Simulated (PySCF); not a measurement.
NiO2, multiplicity 1. Atoms are numbered in the order given.

```xyz
3

Ni     0.0000     0.0000     0.0000
O      0.0000     0.0000    -1.5862
O      0.0000     0.0000     1.5862
```
Charge 0, spin multiplicity 1.

Geometry optimised at B3LYP-D3(BJ)/def2-TZVP. A frequency run showed that this geometry is not a minimum. The multiplicity is an assumed one; other spin states were not compared.

Computed with TDA-PBE/def2-TZVPD (PySCF 2.14.0).

Vertical excitations; the highest root listed may be one member of a degenerate set.  State labels are in the subgroup D2h.

Computed excitation energies, oscillator strengths and character:
```json
[
 {"state": "S1", "symmetry": "B2g", "energy (eV)": "0.63", "λ (nm)": "1965", "f": "0.000", "main pairs": "HOMO→LUMO (degenerate set)"},
 {"state": "S2", "symmetry": "B3g", "energy (eV)": "0.63", "λ (nm)": "1965", "f": "0.000", "main pairs": "HOMO→LUMO+1 (degenerate set)"},
 {"state": "S3", "symmetry": "B2g", "energy (eV)": "1.98", "λ (nm)": "627", "f": "0.000", "main pairs": "HOMO−1→LUMO, HOMO−2→LUMO+1 (degenerate set)"},
 {"state": "S4", "symmetry": "B3g", "energy (eV)": "1.98", "λ (nm)": "627", "f": "0.000", "main pairs": "HOMO−1→LUMO+1, HOMO−2→LUMO (degenerate set)"},
 {"state": "S5", "symmetry": "Au", "energy (eV)": "2.38", "λ (nm)": "521", "f": "0.000", "main pairs": "HOMO−4→LUMO+1 50 %, HOMO−5→LUMO 50 %"},
 {"state": "S6", "symmetry": "B3u", "energy (eV)": "2.44", "λ (nm)": "508", "f": "0.001", "main pairs": "HOMO−3→LUMO (degenerate set)"},
 {"state": "S7", "symmetry": "B2u", "energy (eV)": "2.44", "λ (nm)": "508", "f": "0.001", "main pairs": "HOMO−3→LUMO+1 (degenerate set)"},
 {"state": "S8", "symmetry": "B2g", "energy (eV)": "2.82", "λ (nm)": "440", "f": "0.000", "main pairs": "HOMO−2→LUMO+1, HOMO−1→LUMO (degenerate set)"},
 {"state": "S9", "symmetry": "B3g", "energy (eV)": "2.82", "λ (nm)": "440", "f": "0.000", "main pairs": "HOMO−2→LUMO, HOMO−1→LUMO+1 (degenerate set)"},
 {"state": "S10", "symmetry": "Au", "energy (eV)": "2.85", "λ (nm)": "435", "f": "0.000", "main pairs": "HOMO−5→LUMO 50 %, HOMO−4→LUMO+1 50 %"},
 {"state": "T1", "symmetry": "B2g", "energy (eV)": "0.13", "λ (nm)": "9405", "f": "0", "main pairs": "HOMO→LUMO (degenerate set)"},
 {"state": "T2", "symmetry": "B3g", "energy (eV)": "0.13", "λ (nm)": "9405", "f": "0", "main pairs": "HOMO→LUMO+1 (degenerate set)"},
 {"state": "T3", "symmetry": "B1u", "energy (eV)": "1.27", "λ (nm)": "978", "f": "0", "main pairs": "HOMO−4→LUMO 50 %, HOMO−5→LUMO+1 50 %"},
 {"state": "T4", "symmetry": "B2g", "energy (eV)": "1.41", "λ (nm)": "881", "f": "0", "main pairs": "HOMO−1→LUMO 50 %, HOMO−2→LUMO+1 50 %"}
]
```
Triplets are in the Tamm–Dancoff approximation.
